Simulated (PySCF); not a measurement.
Gas-phase reaction: InF + InCl₂ ⇌ 2 InCl + F

Energies from PySCF, thermal terms from the rigid-rotor harmonic-oscillator model, ideal gas at 1 bar. † marks an energy on the PBE0/def2-TZVP geometry and frequencies; other levels use their own. CCSD(T) freezes the core. Open shells (unrestricted): InCl₂ (multiplicity 2), F (multiplicity 2, electronic degeneracy 6); the rest are closed-shell singlets. Spin-orbit splitting is ignored; it lowers the true energy and changes the entropy of F. In: scalar-relativistic def2 core potential, no spin-orbit coupling. InCl₂: computed as isolated molecules; such fragments, hydroxides, amides, oligomers or adducts are transient or little studied in the gas. CCSD(T) isn't extrapolated to the basis-set limit; its ΔH°(298 K) is 247.7 kJ in def2-SVP and 259.9 kJ in def2-TZVPP. The harmonic model lacks anharmonicity and excited electronic states, which grow with temperature; levels with a mode under 35 cm⁻¹ are left out. Soft modes under 120 cm⁻¹ make the harmonic entropy rough for InCl₂.

ΔH° and ΔS° at 298 K: BLYP/def2-TZVP† 274 kJ, 107 J/K; CCSD(T)/def2-SVP† 248 kJ, 107 J/K; CCSD(T)/def2-TZVPP† 260 kJ, 107 J/K; HF/def2-TZVP† 162 kJ, 107 J/K; PBE/def2-SVP 288 kJ, 105 J/K; PBE0/def2-QZVP† 272 kJ, 107 J/K.

### Question
With the heat capacities included, give log10 K (1 bar) at 500, 600, 800, 1200, 1600 K from BLYP/def2-TZVP†, CCSD(T)/def2-SVP†, CCSD(T)/def2-TZVPP†, HF/def2-TZVP†, PBE/def2-SVP, PBE0/def2-QZVP†.

### Answer
```tsv
T (K)	BLYP/def2-TZVP†	CCSD(T)/def2-SVP†	CCSD(T)/def2-TZVPP†	HF/def2-TZVP†	PBE/def2-SVP	PBE0/def2-QZVP†
500	-23.0	-20.3	-21.6	-11.3	-24.6	-22.8
600	-18.2	-16.0	-17.0	-8.5	-19.5	-18.0
800	-12.3	-10.5	-11.3	-4.9	-13.3	-12.1
1200	-6.3	-5.1	-5.7	-1.4	-7.0	-6.2
1600	-3.3	-2.4	-2.8	0.4	-3.8	-3.2
```
